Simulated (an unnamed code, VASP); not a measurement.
# Cross-check of Ta2NO2 (Ta2NO2 MXene bilayer, AB) between VASP and the unnamed code, part 2 of 2

One calculation is typed for both programs; each brings its own data sets. How far apart do they land? The structure shown is the start of the unnamed-code relaxation below; VASP solves that cell, so the two are compared at the walk's first step.

VASP 6.6.1 and the unnamed code.

So far: The structure; the unnamed code: relaxation, PBE with D4.

## Step 3: VASP: single point, PBE with D4, start cell

Level of this step: PBE with D4, zero-moment start; plane waves and PAW (O, Ta_pv, N) (VASP).

The same cell, functional, mesh and smearing now go to VASP, with its own data sets.

Lines of VASP's logs that name or quote its potential files are left out.

INCAR reads:

```
SYSTEM = Ta2NO2
PREC = Accurate
ENCUT = 520
EDIFF = 1E-06
NELM = 200
ISMEAR = -1
SIGMA = 0.05
LREAL = .FALSE.
ALGO = Normal
GGA = PE
IVDW = 13
NBANDS = 54
ISPIN = 2
MAGMOM = -0 0 -0 0 0 0 -0 -0 -0 0
LASPH = .TRUE.
LMAXMIX = 4
LORBIT = 11
LWAVE = .FALSE.
LCHARG = .FALSE.
ISIF = 2
LDIPOL = .TRUE.
IDIPOL = 3
DIPOL = 0.5 0.5 0.5
LVHAR = .TRUE.
GGA_COMPAT = .FALSE.
NELMDL = -8
KPAR = 2
```

POSCAR reads:

```
Ta2NO2
1.0
    3.1545800000      0.0000000000      0.0000000000
   -1.5772900000      2.7319460000      0.0000000000
    0.0000000000      0.0000000000     56.4433780000
O Ta N
4 4 2
Direct
    0.3333334553      0.6666669107      0.3871136132
    0.6666667277      0.3333334553      0.4743105383
    0.6666667277      0.3333334553      0.5256894617
    0.0000000000      0.0000000000      0.6128863868
    0.6666667277      0.3333334553      0.4086596483
    0.3333334553      0.6666669107      0.4527645032
    0.0000000000      0.0000000000      0.5472354968
    0.6666667277      0.3333334553      0.5913403340
    0.0000000000      0.0000000000      0.4307120669
    0.3333334553      0.6666669107      0.5692879154
```

KPOINTS reads:

```
Automatic mesh
0
Gamma
12 12 1
0 0 0
```

PAW data sets: O, Ta_pv and N (PBE family, release 64).

Started as:

```console
> mpirun -np 2 vasp_std
```

Numbers of over 12 decimals in the logs are rounded to 6 here.

Log:

```text
[banner, memory and clock lines left out]
running    2 mpi-ranks, on    1 nodes
 distrk:  each k-point on    1 cores,    2 groups
 distr:  one band on    1 cores,    1 groups

 POSCAR found type information on POSCAR O TaN
 POSCAR found :  3 types and      10 ions
 LDA part: xc-table for (Slater+PW92), standard interpolation
|                                                                             |
|           W    W    AA    RRRRR   N    N  II  N    N   GGGG   !!!           |
|           W    W   A  A   R    R  NN   N  II  NN   N  G    G  !!!           |
|           W    W  A    A  R    R  N N  N  II  N N  N  G       !!!           |
|           W WW W  AAAAAA  RRRRR   N  N N  II  N  N N  G  GGG   !            |
|           WW  WW  A    A  R   R   N   NN  II  N   NN  G    G                |
|           W    W  A    A  R    R  N    N  II  N    N   GGGG   !!!           |
|                                                                             |
|     One of the lattice vectors is very long (>50 A), but AMIN is rather     |
|     large. This can spoil convergence since charge sloshing might occur     |
|     along the long lattice vector. If problems with convergence are         |
|     observed, try to decrease AMIN to a smaller value (e.g. 0.01).          |
|     Note: This warning only applies if the self-consistency cycle is        |
|     used.                                                                   |
|                                                                             |

 POSCAR, INCAR and KPOINTS ok, starting setup
 FFT: planning ... GRIDC
 FFT: planning ... GRID_SOFT
 FFT: planning ... GRID
 WAVECAR not read
 entering main loop
       N       E                     dE             d eps       ncg     rms          rms(c)
DAV:   1     0.689939993400E+03    0.68994E+03   -0.39032E+04  5000   0.119E+03
DAV:   2    -0.348104424295E+02   -0.72475E+03   -0.70112E+03  5394   0.311E+02
DAV:   3    -0.114494901133E+03   -0.79684E+02   -0.78153E+02  4976   0.990E+01
DAV:   4    -0.117304925562E+03   -0.28100E+01   -0.27704E+01  5432   0.196E+01
DAV:   5    -0.117373417088E+03   -0.68492E-01   -0.68064E-01  5344   0.280E+00
DAV:   6    -0.117375817668E+03   -0.24006E-02   -0.23944E-02  5328   0.519E-01
DAV:   7    -0.117375912767E+03   -0.95099E-04   -0.94997E-04  5346   0.946E-02
DAV:   8    -0.117375917428E+03   -0.46610E-05   -0.46602E-05  4982   0.204E-02    0.452E+01
DAV:   9    -0.102173872059E+03    0.15202E+02   -0.81519E+01  4792   0.400E+01    0.194E+01
DAV:  10    -0.101404120166E+03    0.76975E+00   -0.88805E+00  4850   0.144E+01    0.115E+01
DAV:  11    -0.101308550654E+03    0.95570E-01   -0.22978E+00  5456   0.113E+01    0.257E+00
DAV:  12    -0.101238483754E+03    0.70067E-01   -0.15092E+00  5518   0.806E+00    0.216E+00
DAV:  13    -0.101026613805E+03    0.21187E+00   -0.35323E-01  5258   0.399E+00    0.439E-01
DAV:  14    -0.101028716940E+03   -0.21031E-02   -0.41950E-02  4782   0.990E-01    0.252E-01
[...]
DAV:  21    -0.101029214406E+03   -0.17092E-04   -0.50124E-07  2654   0.268E-03    0.130E-03
DAV:  22    -0.101029243994E+03   -0.29588E-04   -0.97452E-07  3068   0.309E-03    0.111E-03
DAV:  23    -0.101029262965E+03   -0.18971E-04   -0.47379E-07  2800   0.179E-03    0.687E-04
DAV:  24    -0.101029269128E+03   -0.61632E-05   -0.13575E-07  2556   0.120E-03    0.291E-04
DAV:  25    -0.101029272335E+03   -0.32071E-05   -0.10598E-07  2654   0.880E-04    0.311E-04
DAV:  26    -0.101029273401E+03   -0.10661E-05   -0.33545E-08  2358   0.544E-04    0.161E-04
DAV:  27    -0.101029274449E+03   -0.10473E-05   -0.19733E-08  2262   0.379E-04    0.103E-04
DAV:  28    -0.101029275244E+03   -0.79490E-06   -0.13586E-08  2316   0.273E-04
   1 F= -.10296901E+03 E0= -.10295666E+03  d E =-.247169E-01  mag=    -0.0000
```

OUTCAR, selected parts (step 3):

```text
ion  position               nearest neighbor table
   1  0.333  0.667  0.387-   5 2.19   5 2.19   5 2.19
   2  0.667  0.333  0.474-   6 2.19   6 2.19   6 2.19
   3  0.667  0.333  0.526-   7 2.19   7 2.19   7 2.19
   4  0.000  0.000  0.613-   8 2.19   8 2.19   8 2.19
   5  0.667  0.333  0.409-   1 2.19   1 2.19   1 2.19   9 2.21   9 2.21   9 2.21   6 3.08   6 3.08
                             6 3.08
   6  0.333  0.667  0.453-   2 2.19   2 2.19   2 2.19   9 2.21   9 2.21   9 2.21   5 3.08   5 3.08
                             5 3.08
   7  0.000  0.000  0.547-   3 2.19   3 2.19   3 2.19  10 2.21  10 2.21  10 2.21   8 3.08   8 3.08
                             8 3.08
   8  0.667  0.333  0.591-   4 2.19   4 2.19   4 2.19  10 2.21  10 2.21  10 2.21   7 3.08   7 3.08
                             7 3.08
   9  0.000  0.000  0.431-   5 2.21   5 2.21   5 2.21   6 2.21   6 2.21   6 2.21
  10  0.333  0.667  0.569-   8 2.21   7 2.21   7 2.21   8 2.21   8 2.21   7 2.21

  LATTYP: Found a hexagonal cell.
 ALAT       =     3.1545800000
 C/A-ratio  =    17.8925175459

 Subroutine GETGRP returns: Found 12 space group operations
 (whereof  6 operations were pure point group operations)

The static configuration has the point symmetry C_3v.
 The point group associated with its full space group is D_3d.

 Found     19 irreducible k-points:

   k-points           NKPTS =     19   k-points in BZ     NKDIM =     19   number of bands    NBANDS=     54

   dimension x,y,z NGX =    24 NGY =   24 NGZ =  420
   dimension x,y,z NGXF=    48 NGYF=   48 NGZF=  840

   ENCUT  =  520.0 eV  38.22 Ry    6.18 a.u.   5.87  5.87104.95*2*pi/ulx,y,z

   NELECT =      78.0000    total number of electrons

 k-points in reciprocal lattice and weights: Automatic mesh
   0.00000000  0.00000000  0.00000000       0.007
   0.08333333  0.00000000  0.00000000       0.042
   0.16666667  0.00000000  0.00000000       0.042
   0.25000000  0.00000000  0.00000000       0.042
   0.33333333  0.00000000  0.00000000       0.042
   0.41666667  0.00000000  0.00000000       0.042
   0.50000000  0.00000000  0.00000000       0.021
   0.08333333  0.08333333  0.00000000       0.042
   0.16666667  0.08333333  0.00000000       0.083
[...]
0.33333333  0.25000000  0.00000000       0.083
   0.33333333  0.33333333  0.00000000       0.014

 dipolmoment           0.000000      0.000000      0.000012 electrons x Angstroem

 average (electrostatic) potential at core
       1 -79.2543       2 -79.2631       3 -79.2631       4 -79.2540       5 -47.6758
       6 -47.6728       7 -47.6728       8 -47.6756       9 -73.9507      10 -73.9507

 E-fermi :  -2.9758

 spin component 1
 k-point     1 :       0.0000    0.0000    0.0000
  band No.  band energies     occupation
    ...
     38      -4.0419      1.00000
     39      -4.0401      1.00000
     40      -4.0401      1.00000
     41      -3.5667      0.99999
     42      -3.5019      0.99997
     43      -1.8307      0.00000
     44      -1.8307      0.00000
     45      -1.8306      0.00000
     46      -1.8306      0.00000
     47      -1.5374      0.00000
    ...

 k-point     2 :       0.0833    0.0000    0.0000
  band No.  band energies     occupation
    ...
     38      -4.1088      1.00000
     39      -3.7911      1.00000
     40      -3.7869      1.00000
     41      -3.4429      0.99991
     42      -3.3786      0.99968
     43      -1.7942      0.00000
     44      -1.7815      0.00000
     45      -1.7270      0.00000
     46      -1.7259      0.00000
     47      -1.4357      0.00000
    ...

 k-point     3 :       0.1667    0.0000    0.0000
  band No.  band energies     occupation
    ...
     38      -4.4775      1.00000
     39      -3.2629      0.99680
     40      -3.2570      0.99641
     41      -3.0440      0.79650
     42      -2.9807      0.52482
     43      -1.7679      0.00000
     44      -1.7284      0.00000
     45      -1.3890      0.00000
     46      -1.3881      0.00000
     47      -1.1519      0.00000
    ...

 k-point     4 :       0.2500    0.0000    0.0000
  band No.  band energies     occupation
    ...
     34      -7.0414      1.00000
     35      -6.7676      1.00000
     36      -6.6324      1.00000
     37      -4.9272      1.00000
     38      -4.8492      1.00000
     39      -2.6368      0.00114
     40      -2.6321      0.00103
     41      -2.5841      0.00040
     42      -2.5370      0.00015
     43      -1.8546      0.00000
    ...

 k-point     5 :       0.3333    0.0000    0.0000
  band No.  band energies     occupation
    ...
     34      -7.0303      1.00000
     35      -6.9166      1.00000
     36      -6.7219      1.00000
     37      -5.2269      1.00000
     38      -5.1266      1.00000
     39      -2.2075      0.00000
     40      -2.1914      0.00000
     41      -1.9262      0.00000
     42      -1.9240      0.00000
     43      -1.8671      0.00000
    ...

 k-point     6 :       0.4167    0.0000    0.0000
  band No.  band energies     occupation
    ...
     34      -6.9597      1.00000
     35      -6.9275      1.00000
     36      -6.7016      1.00000
     37      -5.3920      1.00000
     38      -5.2589      1.00000
     39      -2.2666      0.00000
     40      -2.2591      0.00000
     41      -1.3615      0.00000
     42      -1.3469      0.00000
     43      -1.2690      0.00000
    ...

  DFT-D4 for vdW energy calculation

  Edisp (eV):   -1.93974

  Total     -13.18138   -13.18138   -19.77607     0.00000     0.00000     0.00000
  in kB     -43.41551   -43.41550   -65.13643     0.00000     0.00000     0.00000
  external pressure =      -50.66 kB  Pullay stress =        0.00 kB

  energy-cutoff  :      520.00
  volume of cell :      486.44
      direct lattice vectors                 reciprocal lattice vectors
     3.154580000  0.000000000  0.000000000     0.316999410  0.183019723  0.000000000
    -1.577290000  2.731946000  0.000000000     0.000000000  0.366039446  0.000000000
     0.000000000  0.000000000 56.443378000     0.000000000  0.000000000  0.017716870

 POSITION                                       TOTAL-FORCE (eV/Angst)
 -----------------------------------------------------------------------------------
     -0.00000      1.82130     21.85000        -0.000000     -0.000000      2.282022
      1.57729      0.91065     26.77169         0.000000     -0.000000     -2.330635
      1.57729      0.91065     29.67169        -0.000000     -0.000000      2.330635
      0.00000      0.00000     34.59338        -0.000000      0.000000     -2.282022
      1.57729      0.91065     23.06613         0.000000     -0.000000     -0.545038
     -0.00000      1.82130     25.55556        -0.000000      0.000000      0.550209
      0.00000      0.00000     30.88782         0.000000     -0.000000     -0.550209
      1.57729      0.91065     33.37725        -0.000000      0.000000      0.545038
      0.00000      0.00000     24.31084        -0.000000     -0.000000      0.000350
     -0.00000      1.82130     32.13253         0.000000      0.000000     -0.000350
 -----------------------------------------------------------------------------------
    total drift:                               -0.000000     -0.002227      0.002271

  FREE ENERGIE OF THE ION-ELECTRON SYSTEM (eV)
  ---------------------------------------------------
  free  energy   TOTEN  =      -102.9690144714 eV

  energy  without entropy=     -102.9442976050  energy(sigma->0) =     -102.95665604

 vacuum level on the upper side and lower side of the slab         3.000         3.000

 total charge
# of ion       s       p       d       tot
------------------------------------------
    1        1.572   3.372   0.000   4.944
    2        1.573   3.371   0.000   4.945
    3        1.573   3.371   0.000   4.945
    4        1.572   3.372   0.000   4.944
    5        0.272   6.206   2.248   8.725
    6        0.272   6.206   2.249   8.727
    7        0.272   6.206   2.249   8.727
    8        0.272   6.206   2.248   8.725
    9        1.235   2.512   0.000   3.747
   10        1.235   2.512   0.000   3.747
--------------------------------------------------
tot          9.846  43.334   8.994  62.175

 magnetization (x)
# of ion       s       p       d       tot
------------------------------------------
    1        0.000   0.000   0.000   0.000
    2       -0.000  -0.000   0.000  -0.000
    3       -0.000  -0.000   0.000  -0.000
    4        0.000   0.000   0.000   0.000
    5       -0.000  -0.000  -0.000  -0.000
    6        0.000  -0.000  -0.000  -0.000
    7        0.000  -0.000  -0.000  -0.000
    8       -0.000  -0.000  -0.000  -0.000
    9       -0.000   0.000   0.000   0.000
   10       -0.000   0.000   0.000   0.000
--------------------------------------------------
tot         -0.000  -0.000  -0.000  -0.000

[... 1 further part left out ...]
```

## Step 4: Side by side

Known differences besides the potentials themselves: the unnamed code cuts the interaction across the vacuum, VASP repeats the sheet with a dipole correction (LDIPOL); the data sets hold 86 valence electrons in the unnamed code (on its default PAW (the set named soft_2) files) and 78 in VASP; the cutoff is 420 eV in the unnamed code and 520 eV in VASP. Total energies have different zeros and are not compared.

Forces (eV/Å; atoms numbered as in POSCAR):

| atom | unnamed code x, y, z | VASP x, y, z |
| --- | --- | --- |
| O1 | 0.000, 0.000, 2.302 | 0.000, 0.000, 2.282 |
| O2 | 0.000, 0.000, -2.351 | 0.000, 0.000, -2.331 |
| O3 | 0.000, 0.000, 2.351 | 0.000, 0.000, 2.331 |
| O4 | 0.000, 0.000, -2.302 | 0.000, 0.000, -2.282 |
| Ta5 | 0.000, 0.000, -0.551 | 0.000, 0.000, -0.545 |
| Ta6 | 0.000, 0.000, 0.559 | 0.000, 0.000, 0.550 |
| Ta7 | 0.000, 0.000, -0.559 | 0.000, 0.000, -0.550 |
| Ta8 | 0.000, 0.000, 0.551 | 0.000, 0.000, 0.545 |
| N9 | 0.000, 0.000, -0.002 | 0.000, 0.000, 0.000 |
| N10 | 0.000, 0.000, 0.002 | 0.000, 0.000, 0.000 |

The forces differ by 7.9 meV/Å r.m.s., which is 0.9 % of the r.m.s. force of 0.866 eV/Å (both taken over all components). Moments aren't recorded for both runs of this pair, so they may hold unlike magnetic states. Where the cell holds vacuum, a pressure given here is an average over it and none of the material.

## Step 5: Outcome

```
r.m.s. force difference (single point, PBE with D4, start cell) : 0.91 % of the r.m.s. force
```

The r.m.s. force difference is 0.91 % of the r.m.s. force (single point, PBE with D4, start cell), within the 3 % picked in this series as the mark of a large difference. The data sets hold unlike numbers of valence electrons (86 in the unnamed code and 78 in VASP), so part of the differences may come from the potentials. How closely two codes agree says nothing of how well the functional describes the real material.

[Lines on the potential files, build, host, timing and source positions are cut from VASP's logs without a mark.]

[Logs are printed without paths, hosts, clocks, repeated set-up lines and the standing remarks that a program may print on its own settings, such as how far it seeks lower states.]

[Hosts, paths, dates, database ids (printed as entryN), source tags and the programs' standing remarks are cut or masked in the printed files.]

[VASP runs that did not converge can be left out without a line of their own.]
